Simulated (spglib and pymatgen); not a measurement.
Space group Pnma (No. 62); a = 11.748 Å, b = 9.158 Å, c = 8.058 Å, α = 90.00°, β = 90.00°, γ = 90.00°

```csv
atom,site,symmetry,x,y,z
Er,4c,.m.,0.2268,0.2500,0.1714
Er,8d,1,0.0668,0.0594,0.8088
Er,4c,.m.,0.2088,0.7500,0.1556
Er,4c,.m.,0.0050,0.2500,0.4753
Sb,4c,.m.,0.4759,0.2500,0.4047
Sb,8d,1,0.1740,0.5093,0.4362
```

Expand the sites to the full conventional cell.

32 atoms, in fractional coordinates:

```json
[
 {"atom": "Er", "x": "0.2268", "y": "0.2500", "z": "0.1714"},
 {"atom": "Er", "x": "0.2732", "y": "0.7500", "z": "0.6714"},
 {"atom": "Er", "x": "0.7268", "y": "0.2500", "z": "0.3286"},
 {"atom": "Er", "x": "0.7732", "y": "0.7500", "z": "0.8286"},
 {"atom": "Er", "x": "0.0668", "y": "0.0594", "z": "0.8088"},
 {"atom": "Er", "x": "0.0668", "y": "0.4406", "z": "0.8088"},
 {"atom": "Er", "x": "0.4332", "y": "0.5594", "z": "0.3088"},
 {"atom": "Er", "x": "0.4332", "y": "0.9406", "z": "0.3088"},
 {"atom": "Er", "x": "0.5668", "y": "0.0594", "z": "0.6912"},
 {"atom": "Er", "x": "0.5668", "y": "0.4406", "z": "0.6912"},
 {"atom": "Er", "x": "0.9332", "y": "0.5594", "z": "0.1912"},
 {"atom": "Er", "x": "0.9332", "y": "0.9406", "z": "0.1912"},
 {"atom": "Er", "x": "0.2088", "y": "0.7500", "z": "0.1556"},
 {"atom": "Er", "x": "0.2912", "y": "0.2500", "z": "0.6556"},
 {"atom": "Er", "x": "0.7088", "y": "0.7500", "z": "0.3444"},
 {"atom": "Er", "x": "0.7912", "y": "0.2500", "z": "0.8444"},
 {"atom": "Er", "x": "0.0050", "y": "0.2500", "z": "0.4753"},
 {"atom": "Er", "x": "0.4950", "y": "0.7500", "z": "0.9753"},
 {"atom": "Er", "x": "0.5050", "y": "0.2500", "z": "0.0247"},
 {"atom": "Er", "x": "0.9950", "y": "0.7500", "z": "0.5247"},
 {"atom": "Sb", "x": "0.0241", "y": "0.7500", "z": "0.9047"},
 {"atom": "Sb", "x": "0.4759", "y": "0.2500", "z": "0.4047"},
 {"atom": "Sb", "x": "0.5241", "y": "0.7500", "z": "0.5953"},
 {"atom": "Sb", "x": "0.9759", "y": "0.2500", "z": "0.0953"},
 {"atom": "Sb", "x": "0.1740", "y": "0.5093", "z": "0.4362"},
 {"atom": "Sb", "x": "0.1740", "y": "0.9907", "z": "0.4362"},
 {"atom": "Sb", "x": "0.3260", "y": "0.0093", "z": "0.9362"},
 {"atom": "Sb", "x": "0.3260", "y": "0.4907", "z": "0.9362"},
 {"atom": "Sb", "x": "0.6740", "y": "0.5093", "z": "0.0638"},
 {"atom": "Sb", "x": "0.6740", "y": "0.9907", "z": "0.0638"},
 {"atom": "Sb", "x": "0.8260", "y": "0.0093", "z": "0.5638"},
 {"atom": "Sb", "x": "0.8260", "y": "0.4907", "z": "0.5638"}
]
```

Structure: Materials Project mp-641565, relaxed with DFT. Analysis: spglib and pymatgen, 0.01 Å.
